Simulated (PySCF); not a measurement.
Gas-phase reaction: Al(CH3)2Cl + C4H6 (butadiene) → Al + Cl + 6 CH2

Computed with PySCF and rigid-rotor harmonic-oscillator thermochemistry at 1 bar. † marks an energy on the PBE0/def2-TZVP geometry and frequencies; other levels use their own. CCSD(T) freezes the core. Open shells (unrestricted): Al (multiplicity 2), Cl (multiplicity 2), CH2 (multiplicity 3); the rest are closed-shell singlets. Spin-orbit splitting is ignored; it lowers the true energy and changes the entropy of Al, Cl. B3LYP is the form with VWN-RPA correlation. Al(CH3)2Cl: computed as isolated molecules; such fragments, hydroxides, amides, oligomers or adducts are transient or little studied in the gas. CCSD(T) isn't extrapolated to the basis-set limit.

B3LYP/def2-TZVP† gives ΔH°(298 K) = 2857 kJ.

### Question
What do CCSD(T)/def2-TZVPP†, CCSD(T)/def2-SVP†, PBE/def2-SVP give?

### Answer
CCSD(T)/def2-TZVPP†: 2859 kJ; CCSD(T)/def2-SVP†: 2775 kJ; PBE/def2-SVP: 2986 kJ. For scale, ΔH°(298 K) is 2857 kJ at this level, 2960 kJ at ωB97M-V/def2-TZVP†, and runs from 1958 to 3379 kJ over the 19 levels computed.
